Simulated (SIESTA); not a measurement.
SIESTA 5.4.2, DFT, PBE, numerical atomic orbitals DZP, PseudoDojo PBE standard norm-conserving (rewritten from UPF to PSML): Li2CaTa2O7, supercell, atoms displaced (from the phase in space group 139, mp-557861) (Li2O7CaTa2), 12 atoms. Basis and mesh were picked for this test and aren't claimed converged.

```
Item                                                                Value
--------------------------------  ---------------------------------------
cell                              9.72, 9.72, 9.72 Å; 156.5, 156.5, 33.4°
distance to the nearest atom                               1.88 to 2.65 Å
task                                                                  scf
k mesh                                                              6×6×8
PAO.BasisSize                                                         DZP
PAO.EnergyShift                                                   0.01 Ry
ElectronicTemperature                                               300 K
MaxSCFIterations                                                      200
SCF.Mixer.Method                                                    Pulay
SCF.Mixer.Weight                                                     0.25
SCF.Mixer.History                                                       6
SCF.DM.Tolerance                                                   0.0001
PAO.Polarization.NonPerturbative                                     true
Diag.ParallelOverK                                                   true
SolutionMethod                                           diagon (default)
Diag.Algorithm                               Divide-and-Conquer (default)
SCF.Mix                                             Hamiltonian (default)
SCF.H.Tolerance                                        0.001 eV (default)
SCF.Mixer.Variant                                        stable (default)
k-points (reference run)                                              168
basis orbitals (reference run)                                        150
electrons (reference run)                                              84
real-space mesh (reference run)                                120×120×96
```

```xyz
12
Lattice="-1.9775 1.9775 9.3094 1.9775 -1.9775 9.3094 1.9775 1.9775 -9.3094" Properties=species:S:1:pos:R:3 pbc="T T T"
Li    -0.0120     1.9890     4.6545
Li     2.0249     0.0168     4.7030
O     -0.0275     1.9492     1.8223
O      2.0237     0.0319     7.4027
O      1.9900    -0.0256     1.8814
O      0.0179     1.9724     7.4470
O      0.0040     0.0043     5.2970
O      0.0090     0.0240    13.3030
O     -0.0259     0.0304     9.3174
Ca     0.0105     0.0164     0.0157
Ta     0.0002     0.0097    11.3973
Ta     1.9176     2.0370    -2.0622
```

The reference run has MeshCutoff = 600 Ry; it is not itself proven converged. One run each, on a shared machine, so no times are given.

Measured:

```json
[
 {"setting": "the reference", "mesh": "120×120×96", "energy against the reference": "—", "difference in forces (largest component)": "—", "difference in pressure": "—"},
 {"setting": "MeshCutoff = 400 Ry", "mesh": "108×108×96", "energy against the reference": "+0.36 meV/atom", "difference in forces (largest component)": "3.5 meV/Å", "difference in pressure": "0.013 GPa"},
 {"setting": "MeshCutoff = 150 Ry", "mesh": "72×72×64", "energy against the reference": "−18 meV/atom", "difference in forces (largest component)": "25 meV/Å", "difference in pressure": "0.59 GPa"},
 {"setting": "MeshCutoff = 100 Ry", "mesh": "48×48×36", "energy against the reference": "−380 meV/atom", "difference in forces (largest component)": "380 meV/Å", "difference in pressure": "5.9 GPa"}
]
```

Task: Estimate the difference from the reference for MeshCutoff = 300 Ry.

Result: mesh: 72×72×50; energy against the reference: −120 meV/atom; difference in forces (largest component): 110 meV/Å; difference in pressure: 2.7 GPa. Total energies are compared here; the mesh comes in steps, so neighbouring cutoffs can share one.
